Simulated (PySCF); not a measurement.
All values below come from B3LYP-D3(BJ)/def2-TZVP // TPSS-D3(BJ)/def2-SVP run with PySCF 2.14.0. Gas-phase values, no solvent. One relaxed conformer stands for a flexible species; it need not be the lowest. B3LYP has the VWN-RPA correlation part, as in Gaussian. 

Reference species: [Zn(NH2)(F)] (neutral, multiplicity 1).

```
Item                                                           Result
------------------------------------------------------------  -------
charge on the central atom (meta-Löwdin)                       1.25 e
coordination number                                                 2
mean distance from the central atom to its bonded neighbours  1.785 Å
charge on the central atom (Mulliken)                          0.65 e
```

Changed species: [Zn(NH2)(Cl)] (Y = Cl; the reference has Y = F).

What does the change do to the charge on the central atom (meta-Löwdin), coordination number, mean distance from the central atom to its bonded neighbours and charge on the central atom (Mulliken)?

the charge on the central atom (meta-Löwdin) falls by 0.08 e, to 1.17 e; the coordination number is nearly the same; the mean distance from the central atom to its bonded neighbours goes up by 0.186 Å, to 1.971 Å; the charge on the central atom (Mulliken) falls by 0.14 e, to 0.51 e.
